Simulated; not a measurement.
Records of electronic-structure calculations.

```cif
data_h4c2seso2
_symmetry_space_group_name_H-M 'Pc'
_symmetry_Int_Tables_number 7
_cell_length_a 5.6201
_cell_length_b 5.4290
_cell_length_c 8.7991
_cell_angle_alpha 90.000
_cell_angle_beta 117.819
_cell_angle_gamma 90.000
_cell_volume 237.45
loop_
_atom_site_label
_atom_site_type_symbol
_atom_site_symmetry_multiplicity
_atom_site_Wyckoff_symbol
_atom_site_fract_x
_atom_site_fract_y
_atom_site_fract_z
_atom_site_occupancy
H1 H 2 a 0.99033 0.74736 0.46604 1
H2 H 2 a 0.95267 0.49499 0.31886 1
H3 H 2 a 0.32426 0.92543 0.99916 1
H4 H 2 a 0.45788 0.11332 0.19413 1
C1 C 2 a 0.87196 0.66860 0.33806 1
C2 C 2 a 0.47136 0.94010 0.13493 1
Se1 Se 2 a 0.48477 0.64688 0.27412 1
S1 S 2 a 0.80801 0.88712 0.16984 1
O1 O 2 a 0.97948 0.10493 0.23223 1
O2 O 2 a 0.80183 0.75990 0.02179 1
_calc_subject 'H4C2SeSO2 (Pc): excitons and absorption by GW and BSE'
_calc_method 'Bethe-Salpeter equation with static RPA screening on PBE, plane waves, PAW; PAW set soft_1 (and 1 further level or step)'
_calc_program 'unnamed code'
_calc_settings_of_one_run 'cutoff 420 eV, 4×4×2 k-mesh, PAW set soft 1, empty bands 385, screening cutoff 150 eV, screening godby needs, QP bands (v1, c1), BSE transition bands (v14, c10), BSE QP source scissors, BSE spin both, BSE broadening 0.15 eV, BSE e max 12 eV, BSE de 0.1 eV, BSE n excitons 12, BSE scissors 2.748 eV'
_calc_cost '2 runs, 4.1 min in all on 1 × NVIDIA H100 80GB HBM3 (shared by 6 runs) with 2 threads of AMD EPYC 7R13 (Zen 3), shared host (the runs of this entry)'
_calc_notes 'Geometry: measured cell, ions relaxed with PBE. Limits: no spin-orbit coupling. Averaged over the axes and within the window, the tallest peak of ε₂ lies at 10.5 eV without the electron-hole interaction and at 9.3 eV with it (not always the same feature), and its height goes from 3.5 to 2.3; the share of the area under ε₂ that lies below the direct gap goes from 1 % (broadening alone) to 7 %. One cell of this mesh carries a screened Coulomb term of about 0.74 eV (Madelung constant of a cube times e² over ε∞ and the supercell’s size, a rough estimate for this lattice), and the binding is 2.7 times that, so the term does not set it; only a second mesh can show it settled.'
_calc_direct_gap_of_the_transition_levels '5.956 eV'
_calc_lowest_singlet_exciton '3.985 eV'
_calc_binding_of_the_lowest_state_below_the_direct_gap '1.971 eV'
_calc_first_strong_exciton_over_a_fiftieth_of_the_strongest_listed '4.769 eV'
_calc_lowest_triplet_exciton '3.443 eV'
_calc_bse_settings '4×4×2 mesh, bands v14 to c10, scissors 2.748 eV, screening to 150 eV, broadening 0.15 eV'
_calc_known_limits 'not at the basis limit; no spin-orbit coupling'
```

[Paths, hosts, dates, memory and timing lines, banners, echoed tables and standing remarks are left out of the program output.]

[Logs are printed without paths, hosts, clocks, repeated set-up lines and the standing remarks that a program may print on its own settings, such as how far it seeks lower states.]

[Runs of the session that timed out or met a known fault of the program may be left out.]

[Cells called generated may have been cut or substituted from an entry of the Crystallography Open Database or the Materials Project.]

[Hosts, paths, dates, database ids (printed as entryN), source tags and the programs' standing remarks are cut or masked in the printed files.]
